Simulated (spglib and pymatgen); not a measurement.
A powder of Eu2ZnGe3 is hexagonal.

Simulated powder pattern, Fe Kα, λ = 1.93735 Å (kinematic, ideal powder, no thermal factors, no anomalous dispersion; the 18 strongest lines at most, above 1 %, up to 2θ = 90°):

```tsv
2θ (°)	I/Imax (%)
30.58	12
36.10	2.6
39.92	100
44.44	3.0
49.51	1.6
51.40	11
54.35	40
55.04	3.0
61.00	6.4
63.66	1.7
67.36	1.8
69.53	21
78.08	20
81.04	1.0
81.39	1.3
86.13	2.7
88.48	1.6
89.16	7.2
```

**Question.** Index the lines and give the lattice centring and cell parameters.

**Answer.** Centring P, a = 4.2417 Å, b = 4.2417 Å, c = 17.8691 Å, α = 90.00°, β = 90.00°, γ = 120.00°. Lines: 30.58° (1 0 -1 0), 36.10° (1 0 -1 3), 39.92° (1 0 -1 4), 44.44° (1 0 -1 5), 49.51° (1 0 -1 6), 51.40° (0008), 54.35° (1 1 -2 0), 55.04° (1 0 -1 7), 61.00° (1 0 -1 8), 63.66° (2 0 -2 0), 67.36° (1 0 -1 9), 69.53° (2 0 -2 4), 78.08° (1 1 -2 8), 81.04° (2 0 -2 7), 81.39° (1 0 -1 11), 86.13° (2 0 -2 8), 88.48° (2 1 -3 0), 89.16° (1 0 -1 12). The structure behind the pattern has space group P6₃/mmc (No. 194); the lines alone need not fix it.

Coordinates from mp-1095470 of the Materials Project (computed, not measured). Worked out with spglib and pymatgen to 0.01 Å.
